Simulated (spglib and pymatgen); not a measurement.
# Sr$_{2}$ZnWO$_{6}$ in I4/m

```cif
data_O12Sr4W2Zn2
_chemical_formula_sum 'Sr4 Zn2 W2 O12'
_space_group_name_H-M_alt 'I4/m'
_space_group_IT_number 87
_space_group_name_Hall '-I 4'
_cell_length_a 5.66234
_cell_length_b 5.66234
_cell_length_c 8.16167
_cell_angle_alpha 90.000
_cell_angle_beta 90.000
_cell_angle_gamma 90.000
loop_
_atom_site_label
_atom_site_type_symbol
_atom_site_symmetry_multiplicity
_atom_site_Wyckoff_symbol
_atom_site_fract_x
_atom_site_fract_y
_atom_site_fract_z
_atom_site_occupancy
Sr1 Sr 4 d 0.00000 0.50000 0.25000 1
Zn1 Zn 2 b 0.00000 0.00000 0.50000 1
W1 W 2 a 0.00000 0.00000 0.00000 1
O1 O 8 h 0.28481 0.19470 0.00000 1
O2 O 4 e 0.00000 0.00000 0.23938 1
```

Problem. Which tensor components does the point group allow?

Solution. 
* **Point group**: 4/m
* **Centre of inversion**: yes
* **Chiral (Sohncke) group**: no
* **Spontaneous polarisation**: forbidden
* **Dielectric tensor**: 2 independent; non-zero ε11, ε22, ε33
* **Piezoelectric tensor**: all zero
* **Elastic tensor**: 7 independent; non-zero C11, C12, C13, C16, C22, C23, C26, C33, C44, C55, C66

(Cartesian frame: a along x, b in the xy plane; Voigt indices.)

Coordinates from mp-1079778 of the Materials Project (computed, not measured). (spglib and pymatgen; tolerance 0.01 Å.)
